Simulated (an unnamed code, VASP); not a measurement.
# Cross-check of Ca2AsF between VASP and the unnamed code, part 2 of 3

Aim: how closely do two programs agree when they are given the same cell, functional and k mesh? The cell is invented: As first built, before any earlier steps moved the atoms: it takes the Ca2NF structure with some of its atoms replaced by other elements, volume scaled by an estimate. It may not be a known or stable phase. The cell comes out of the VASP series on this material, whose earlier steps may have relaxed, scaled or displaced it; both programs get it as it stands.

VASP 6.6.1 and the unnamed code.

So far: Starting point; the unnamed code: zone-centre phonons, revPBE.

### Step 3. VASP: zone-centre phonons, revPBE

Level of this step: revPBE; plane waves and PAW (As, Ca_sv, F); invented cell (VASP).

The same cell, functional and mesh now go to VASP, with its own data sets and cutoff.

Lines of VASP's logs that name or quote its potential files are left out.

File INCAR:

```
SYSTEM = Ca2AsF
PREC = Accurate
ENCUT = 520
EDIFF = 1E-08
NELM = 100
ISMEAR = 0
SIGMA = 0.05
LREAL = .FALSE.
ALGO = Normal
GGA = RE
NBANDS = 22
LORBIT = 11
LWAVE = .FALSE.
LCHARG = .FALSE.
KPAR = 2
IBRION = 8
ISIF = 2
```

File POSCAR:

```
Ca2AsF
1.0
    2.1113442340      1.2189849389      6.1721939829
   -2.1113442340      1.2189849389      6.1721939829
    0.0000000000     -2.4379698778      6.1721939829
As Ca F
1 2 1
Direct
    0.0000000000      0.0000000000      0.0000000000
    0.2510598240      0.2510598240      0.2510598240
    0.7489401760      0.7489401760      0.7489401760
    0.5000000000      0.5000000000      0.5000000000
```

File KPOINTS:

```
Automatic mesh
0
Gamma
6 6 6
0 0 0
```

PAW data sets: As, Ca_sv and F (PBE family, release 64).

Command:

```sh
$ mpirun -np 2 vasp_std
```

Output:

```text
[banner, memory and clock lines left out]
running    2 mpi-ranks, on    1 nodes
 distrk:  each k-point on    1 cores,    2 groups
 distr:  one band on    1 cores,    1 groups

 POSCAR found type information on POSCAR AsCaF
 POSCAR found :  3 types and       4 ions
|                                                                             |
|               ----> ADVICE to this user running VASP <----                  |
|                                                                             |
|     You enforced a specific xc type in the INCAR file but a different       |
|     [... a line on the potential file left out ...]
|     I HOPE YOU KNOW WHAT YOU ARE DOING!                                     |
|                                                                             |

 LDA part: xc-table for (Slater+PW92), standard interpolation
 POSCAR, INCAR and KPOINTS ok, starting setup
 FFT: planning ... GRIDC
 FFT: planning ... GRID_SOFT
 FFT: planning ... GRID
 WAVECAR not read
 entering main loop
       N       E                     dE             d eps       ncg     rms          rms(c)
DAV:   1     0.287784688072E+03    0.28778E+03   -0.15988E+04  1408   0.137E+03
DAV:   2     0.536845367617E+01   -0.28242E+03   -0.27091E+03  1594   0.379E+02
DAV:   3    -0.166611377204E+02   -0.22030E+02   -0.21822E+02  2094   0.934E+01
DAV:   4    -0.186678499957E+02   -0.20067E+01   -0.20028E+01  2474   0.196E+01
DAV:   5    -0.186955115889E+02   -0.27662E-01   -0.27658E-01  1928   0.243E+00    0.767E+00
DAV:   6    -0.173805248621E+02    0.13150E+01   -0.49164E+00  1684   0.109E+01    0.397E+00
DAV:   7    -0.172674832360E+02    0.11304E+00   -0.59674E-01  2258   0.478E+00    0.192E+00
DAV:   8    -0.172629308962E+02    0.45523E-02   -0.12065E-01  1792   0.227E+00    0.566E-01
DAV:   9    -0.172744146460E+02   -0.11484E-01   -0.27684E-02  2140   0.112E+00    0.210E-01
DAV:  10    -0.172761381972E+02   -0.17236E-02   -0.17166E-03  1796   0.269E-01    0.996E-02
DAV:  11    -0.172769528842E+02   -0.81469E-03   -0.14209E-03  1642   0.235E-01    0.198E-02
DAV:  12    -0.172769924975E+02   -0.39613E-04   -0.18455E-04  1864   0.737E-02    0.943E-03
DAV:  13    -0.172769913944E+02    0.11031E-05   -0.32505E-05  2308   0.231E-02    0.349E-03
DAV:  14    -0.172769926568E+02   -0.12623E-05   -0.30615E-06  1744   0.112E-02    0.166E-03
DAV:  15    -0.172769927485E+02   -0.91673E-07   -0.10116E-06  1802   0.543E-03    0.712E-04
DAV:  16    -0.172769926784E+02    0.70094E-07   -0.92906E-08  1700   0.208E-03    0.143E-04
DAV:  17    -0.172769927195E+02   -0.41188E-07   -0.64257E-09  1282   0.715E-04    0.610E-05
DAV:  18    -0.172769927194E+02    0.16371E-09   -0.13799E-09  1220   0.315E-04
   1 F= -.17276993E+02 E0= -.17276993E+02  d E =-.637591E-18
 Linear response reoptimize wavefunctions to high precision
DAV:   1    -0.172769927257E+02   -0.62755E-08   -0.64411E-10  1254   0.191E-04
DAV:   2    -0.172769927257E+02   -0.40927E-11   -0.21827E-10  1208   0.886E-05
 Linear response DOF=           6
 Linear response progress:
  Degree of freedom:   1/  6
       N       E                     dE             d eps       ncg     rms          rms(c)
RMM:   1    -0.492823237373E-01   -0.49282E-01    0.31532E-02  6641   0.664E-01
RMM:   2    -0.472684915734E-01    0.20138E-02   -0.33347E-03  6071   0.162E-01    0.675E-02
RMM:   3    -0.477826070097E-01   -0.51412E-03   -0.10622E-03  5987   0.820E-02    0.422E-02
RMM:   4    -0.484555877322E-01   -0.67298E-03   -0.37805E-04  5909   0.667E-02    0.106E-02
RMM:   5    -0.484939357254E-01   -0.38348E-04   -0.11755E-04  6480   0.257E-02    0.633E-03
RMM:   6    -0.485721991000E-01   -0.78263E-04   -0.34518E-05  6403   0.141E-02    0.143E-03
RMM:   7    -0.485412360123E-01    0.30963E-04   -0.17109E-05  7156   0.738E-03    0.803E-04
RMM:   8    -0.485494477452E-01   -0.82117E-05   -0.14134E-05  7064   0.458E-03    0.434E-04
RMM:   9    -0.485498652956E-01   -0.41755E-06   -0.12975E-06  7285   0.280E-03    0.320E-04
RMM:  10    -0.485535896543E-01   -0.37244E-05   -0.55881E-06  7395   0.180E-03    0.136E-04
RMM:  11    -0.485551383115E-01   -0.15487E-05   -0.49614E-07  7310   0.115E-03    0.142E-04
RMM:  12    -0.485564529989E-01   -0.13147E-05   -0.21892E-06  6596   0.849E-04    0.141E-05
RMM:  13    -0.485562011999E-01    0.25180E-06   -0.29277E-07  7577   0.551E-04    0.459E-05
RMM:  14    -0.485564223382E-01   -0.22114E-06   -0.10740E-06  7301   0.384E-04    0.239E-05
RMM:  15    -0.485566008078E-01   -0.17847E-06   -0.28473E-07  7262   0.278E-04    0.234E-05
RMM:  16    -0.485567524178E-01   -0.15161E-06   -0.49982E-07  6803   0.216E-04    0.100E-05
RMM:  17    -0.485568707360E-01   -0.11832E-06   -0.13225E-07  7263   0.167E-04    0.122E-05
RMM:  18    -0.485569074562E-01   -0.36720E-07   -0.28647E-07  7628   0.132E-04    0.685E-06
[...]
RMM:   5    -0.554884197233E-01    0.26818E-04   -0.21351E-04  2701   0.370E-02    0.541E-03
RMM:   6    -0.555337925974E-01   -0.45373E-04   -0.14743E-05  3038   0.172E-02    0.204E-03
RMM:   7    -0.555196465636E-01    0.14146E-04    0.18514E-05  3252   0.809E-03    0.109E-03
RMM:   8    -0.555290624115E-01   -0.94158E-05    0.32920E-05  3246   0.461E-03    0.298E-04
RMM:   9    -0.555281710589E-01    0.89135E-06    0.25558E-05  3431   0.245E-03    0.164E-04
[...]
RMM:   7    -0.410367490821E+00   -0.23759E-04   -0.14965E-04 12570   0.320E-02    0.115E-02
RMM:   8    -0.410372171298E+00   -0.46805E-05   -0.14965E-04 12801   0.202E-02    0.193E-03
RMM:   9    -0.410364844208E+00    0.73271E-05   -0.11881E-04 12228   0.120E-02    0.244E-03
RMM:  10    -0.410364938031E+00   -0.93823E-07   -0.89784E-05 13231   0.820E-03    0.195E-03
RMM:  11    -0.410362725748E+00    0.22123E-05   -0.75071E-05 12283   0.632E-03    0.477E-04
RMM:  12    -0.410363063106E+00   -0.33736E-06   -0.55673E-05 13139   0.483E-03    0.140E-04
RMM:  13    -0.410363167171E+00   -0.10406E-06   -0.43496E-05 12974   0.391E-03    0.130E-04
RMM:  14    -0.410363259450E+00   -0.92279E-07   -0.34588E-05 12745   0.330E-03    0.123E-04
RMM:  15    -0.410363363660E+00   -0.10421E-06   -0.28286E-05 12783   0.284E-03    0.131E-04
 first order change of Fermi-energy  -0.57981E-01
 force on displaced ion       2 direction 1 :  -2.601   0.002  -0.001
 Linear response progress:
  Degree of freedom:   4/  6
       N       E                     dE             d eps       ncg     rms          rms(c)
RMM:   1    -0.468242287304E+00   -0.46824E+00    0.13861E+00  1557   0.108E+01
RMM:   2    -0.435322459070E+00    0.32920E-01   -0.12293E-01  2268   0.225E+00    0.189E-01
RMM:   3    -0.436818039798E+00   -0.14956E-02   -0.18741E-02  2716   0.642E-01    0.143E-01
RMM:   4    -0.437617279742E+00   -0.79924E-03   -0.28786E-03  3235   0.267E-01    0.726E-02
RMM:   5    -0.437952457695E+00   -0.33518E-03   -0.82474E-04  3451   0.108E-01    0.245E-02
RMM:   6    -0.438064481445E+00   -0.11202E-03   -0.65847E-05  3554   0.435E-02    0.400E-03
RMM:   7    -0.438051735655E+00    0.12746E-04   -0.18006E-05  3571   0.216E-02    0.409E-03
RMM:   8    -0.438059856481E+00   -0.81208E-05   -0.74130E-06  3559   0.112E-02    0.107E-03
RMM:   9    -0.438058848006E+00    0.10085E-05   -0.36684E-06  3548   0.655E-03    0.414E-04
RMM:  10    -0.438056027635E+00    0.28204E-05   -0.17910E-06  3603   0.400E-03    0.560E-04
RMM:  11    -0.438057335015E+00   -0.13074E-05   -0.22053E-06  3611   0.285E-03    0.226E-04
RMM:  12    -0.438056992790E+00    0.34223E-06    0.45486E-07  3640   0.204E-03    0.711E-05
RMM:  13    -0.438057191238E+00   -0.19845E-06   -0.15214E-06  3719   0.152E-03    0.663E-05
RMM:  14    -0.438057346299E+00   -0.15506E-06   -0.47269E-07  3686   0.118E-03    0.711E-05
[...]
RMM:  21    -0.438058431936E+00   -0.56239E-07   -0.23244E-07  3498   0.415E-04    0.111E-05
RMM:  22    -0.438058473979E+00   -0.42044E-07   -0.72704E-08  3512   0.373E-04    0.732E-06
RMM:  23    -0.438058464189E+00    0.97899E-08   -0.12375E-07  3503   0.339E-04    0.358E-06
RMM:  24    -0.438058482589E+00   -0.18399E-07   -0.59328E-08  3570   0.312E-04    0.281E-06
RMM:  25    -0.438058536240E+00   -0.53651E-07   -0.53956E-08  3419   0.292E-04    0.515E-06
RMM:  26    -0.438058491887E+00    0.44353E-07   -0.33536E-08  3382   0.272E-04    0.689E-06
RMM:  27    -0.438058509896E+00   -0.18009E-07    0.20709E-08  3525   0.255E-04    0.607E-06
RMM:  28    -0.438058517100E+00   -0.72041E-08   -0.10941E-08  3567   0.242E-04    0.724E-06
 first order change of Fermi-energy   0.17165E-01
 force on displaced ion       2 direction 3 :   0.000   0.000  -5.009
 Linear response progress:
  Degree of freedom:   5/  6
       N       E                     dE             d eps       ncg     rms          rms(c)
RMM:   1    -0.536771899309E+00   -0.53677E+00    0.69526E-01  5407   0.292E+00
RMM:   2    -0.535915728835E+00    0.85617E-03   -0.72500E-03  4793   0.396E-01    0.729E-02
RMM:   3    -0.537227626106E+00   -0.13119E-02   -0.10032E-03  5407   0.123E-01    0.433E-02
RMM:   4    -0.538894289510E+00   -0.16667E-02   -0.34712E-04  5545   0.805E-02    0.118E-02
RMM:   5    -0.539029340028E+00   -0.13505E-03   -0.10207E-04  6465   0.294E-02    0.505E-03
RMM:   6    -0.538957449187E+00    0.71891E-04   -0.18970E-05  6569   0.144E-02    0.136E-03
RMM:   7    -0.538965240270E+00   -0.77911E-05   -0.32004E-06  6945   0.639E-03    0.396E-04
RMM:   8    -0.538957280639E+00    0.79596E-05   -0.69755E-07  7436   0.323E-03    0.261E-04
RMM:   9    -0.538957332322E+00   -0.51682E-07    0.20730E-07  7470   0.163E-03    0.122E-04
RMM:  10    -0.538958156573E+00   -0.82425E-06    0.81358E-08  7642   0.841E-04    0.644E-05
RMM:  11    -0.538958126743E+00    0.29830E-07    0.87005E-09  7674   0.471E-04    0.407E-05
RMM:  12    -0.538958204201E+00   -0.77459E-07   -0.41998E-08  7493   0.305E-04    0.175E-05
RMM:  13    -0.538958228199E+00   -0.23998E-07    0.21813E-08  7723   0.215E-04    0.106E-05
RMM:  14    -0.538958226755E+00    0.14441E-08   -0.14849E-08  7732   0.171E-04    0.595E-06
 first order change of Fermi-energy   0.25592E-01
 force on displaced ion       4 direction 1 :   0.593  -0.000   0.000
 Linear response progress:
  Degree of freedom:   6/  6
       N       E                     dE             d eps       ncg     rms          rms(c)
RMM:   1    -0.544853065079E+00   -0.54485E+00    0.70140E-01  2485   0.291E+00
RMM:   2    -0.544753916887E+00    0.99148E-04   -0.75258E-03  2312   0.385E-01    0.688E-02
RMM:   3    -0.546046104119E+00   -0.12922E-02   -0.11015E-03  2648   0.120E-01    0.417E-02
RMM:   4    -0.547548032268E+00   -0.15019E-02   -0.31093E-04  2764   0.687E-02    0.122E-02
RMM:   5    -0.547750059589E+00   -0.20203E-03   -0.99070E-05  3032   0.288E-02    0.491E-03
RMM:   6    -0.547777173980E+00   -0.27114E-04   -0.23418E-05  3195   0.126E-02    0.181E-03
RMM:   7    -0.547762054884E+00    0.15119E-04   -0.63249E-06  3249   0.591E-03    0.466E-04
RMM:   8    -0.547759737346E+00    0.23175E-05   -0.31618E-06  3463   0.268E-03    0.204E-04
RMM:   9    -0.547760319867E+00   -0.58252E-06   -0.12114E-06  3558   0.128E-03    0.107E-04
RMM:  10    -0.547760781709E+00   -0.46184E-06   -0.57235E-07  3570   0.729E-04    0.473E-05
RMM:  11    -0.547761015854E+00   -0.23414E-06   -0.34833E-07  3555   0.449E-04    0.281E-05
RMM:  12    -0.547761168215E+00   -0.15236E-06   -0.14066E-07  3487   0.291E-04    0.178E-05
RMM:  13    -0.547761132773E+00    0.35442E-07   -0.88773E-08  3664   0.208E-04    0.949E-06
RMM:  14    -0.547761157643E+00   -0.24870E-07   -0.47673E-08  3606   0.157E-04    0.864E-06
RMM:  15    -0.547761167329E+00   -0.96860E-08   -0.23076E-08  3524   0.135E-04    0.474E-06
 first order change of Fermi-energy   0.10907E+00
 force on displaced ion       4 direction 3 :   0.000  -0.000  -1.246
 Linear response finished
```

(Part 2 of 3 ends here.)

[Lines on the potential files, build, host, timing and source positions are cut from VASP's logs without a mark.]

[Logs are printed without paths, hosts, clocks, repeated set-up lines and the standing remarks that a program may print on its own settings, such as how far it seeks lower states.]

[Hosts, paths, dates, database ids (printed as entryN), source tags and the programs' standing remarks are cut or masked in the printed files.]
